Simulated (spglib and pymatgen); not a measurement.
LiCdFeF6 in P-31c

Space group P-31c (No. 163); a = b = 5.220 Å, c = 9.704 Å, α = β = 90.00°, γ = 120.00°

```csv
atom,site,symmetry,x,y,z
Li,2d,3.2,0.6667,0.3333,0.2500
Cd,2b,-3..,0.0000,0.0000,0.0000
Fe,2c,3.2,0.3333,0.6667,0.2500
F,12i,1,0.0141,0.3606,0.3614
```

**Question.** Do the factor-group analysis of the Γ-point phonons.

**Answer.** Point group -3m, 18 atoms in the primitive cell, 54 modes. Γ = 3A1g + 5A2g + 8Eg + 4A1u + 6A2u + 10Eu. Acoustic: A2u + Eu. IR active: 5A2u + 9Eu. Raman active: 3A1g + 8Eg. Silent: 5A2g + 4A1u. (Labels as in phonopy's character tables, standard setting.)

The structure is the DFT-relaxed one (GGA, GGA+U or r2SCAN) of Materials Project entry mp-1211087. (spglib and pymatgen; tolerance 0.01 Å.)
